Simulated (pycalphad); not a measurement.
**Effect of Al content in Zn-Al**

Computed with pycalphad from the COST 507 light-alloy database (1999), at 1 atm. These are 1990s assessments: newer ones move some temperatures and phases. Phase fractions are per mole of atoms. Diffusion is slow at the low end, where real alloys seldom reach equilibrium.

```csv
alloy,liquidus (°C),first solid,solidus (°C),phases at 77 °C
Zn-1.973Al (wt.%),403,hcp (Zn),381,"hcp (Zn) 0.95, fcc 0.05"
Zn-2.655Al (wt.%),398,hcp (Zn),381,"hcp (Zn) 0.94, fcc 0.06"
Zn-4.06Al (wt.%),388,hcp (Zn),381,"hcp (Zn) 0.91, fcc 0.09"
Zn-11.98Al (wt.%),441,fcc,381,"hcp (Zn) 0.75, fcc 0.25"
```
